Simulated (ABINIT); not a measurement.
ABINIT run on MgSe (Fm-3m, 2 atoms in the cell): self-consistent single point.

Computed with PBE, norm-conserving pseudopotentials (PseudoDojo nc-sr-05 PBE standard) (plane waves; ABINIT).

The change in words: lattice scaled by 0.98. Reference geometry:
```yaml
crystal:
  lattice:
    - [0.00000, 2.73000, 2.73000]
    - [2.73000, 0.00000, 2.73000]
    - [2.73000, 2.73000, 0.00000]
  atoms:
    - { symbol: Mg, position: [0.00000, 0.00000, 0.00000] }
    - { symbol: Se, position: [0.50000, 0.50000, 0.50000] }
```

Reference input (self-consistent single point, DFT, PBE, plane waves, norm-conserving pseudopotentials (PseudoDojo nc-sr-05 PBE standard)): pseudos = [Mg.upf, Se.upf]; ecut = 1170 eV; occopt = 3; tsmear = 0.00036749 Ha; ngkpt = 8 8 8; nshiftk = 1; shiftk = 0 0 0; potentials = PseudoDojo nc-sr-05 PBE standard; nband = 18; kptopt = 1; nstep = 80; toldfe = 1e-09 Ha. This run's input differs from it in these lines:

```diff
@@ -5,5 +5,5 @@
 rprim
-         0.0000000000    5.1589523202    5.1589523202
-         5.1589523202    0.0000000000    5.1589523202
-         5.1589523202    5.1589523202   -0.0000000000
+        -0.0000000000    5.0557732738    5.0557732738
+         5.0557732738    0.0000000000    5.0557732738
+         5.0557732738    5.0557732738    0.0000000000
 natom 2
```

The program printed (abridged):

```
--- !BeginCycle
solver: {iscf: 7, nstep: 80, nline: 4, wfoptalg: 0, }
tolerances: {toldfe: 1.00E-09, }
...

     iter   Etot(hartree)      deltaE(h)  residm     vres2
 ETOT  1  -180.46180206098    -1.805E+02 2.283E+00 9.561E+01
 ETOT  2  -180.72075096497    -2.589E-01 1.319E-02 2.921E+00
 ETOT  3  -180.72097907440    -2.281E-04 8.136E-03 1.347E-01
 ETOT  4  -180.72099540956    -1.634E-05 4.400E-03 2.072E-02
 ETOT  5  -180.72099698843    -1.579E-06 2.179E-03 4.153E-04
 ETOT  6  -180.72099702366    -3.523E-08 4.897E-04 9.025E-06
 ETOT  7  -180.72099702445    -7.877E-10 2.138E-04 4.195E-07
 ETOT  8  -180.72099702449    -4.229E-11 1.446E-04 1.706E-09
 At SCF step    8, etot is converged :
  for the second time, diff in etot=  4.229E-11 < toldfe=  1.000E-09

 Cartesian components of stress tensor (hartree/bohr^3)
  sigma(1 1)= -2.16891613E-04  sigma(3 2)=  0.00000000E+00
  sigma(2 2)= -2.16891613E-04  sigma(3 1)=  0.00000000E+00
  sigma(3 3)= -2.16891613E-04  sigma(2 1)=  0.00000000E+00

 ----iterations are completed or convergence reached----

 reduced coordinates (array xred) for    2 atoms
       0.000000000000      0.000000000000      0.000000000000
       0.500000000000      0.500000000000      0.500000000000
 cartesian forces (eV/Angstrom) at end:
    1     -0.00000000000000    -0.00000000000000    -0.00000000000000
    2     -0.00000000000000    -0.00000000000000    -0.00000000000000
 frms,max,avg= 0.0000000E+00 0.0000000E+00   0.000E+00  0.000E+00  0.000E+00 e/A
   [... lines left out ...]
 Fermi (or HOMO) energy (hartree) =   0.22506   Average Vxc (hartree)=  -0.37933
 Fermi (or HOMO) energy (eV) =   6.12410   Average Vxc (eV)= -10.32204
   [... lines left out ...]
total_energy        : -1.80720997024495E+02
total_energy_eV     : -4.91766842159545E+03
band_energy         : -2.87236349318693E+01
...

-Cartesian components of stress tensor (GPa)         [Pressure=  6.3812E+00 GPa]
- sigma(1 1)= -6.38117050E+00  sigma(3 2)=  0.00000000E+00
- sigma(2 2)= -6.38117050E+00  sigma(3 1)=  0.00000000E+00
- sigma(3 3)= -6.38117050E+00  sigma(2 1)=  0.00000000E+00

 Calculation completed.
```

The run converged in 8 iterations. Against the reference run the free energy rises by 29.6 meV/atom, the pressure goes from 1.74 to 6.38 GPa and the gap on the mesh goes from 1.808 to 1.908 eV.

The starting cell has typed, rounded lattice constants, without a prior relaxation at this level. For this run, on top of that: lattice scaled by 0.98. With a pressure of about 6 GPa the cell is away from its equilibrium volume at this level.

Cost on one core of a shared machine: roughly 40 s.
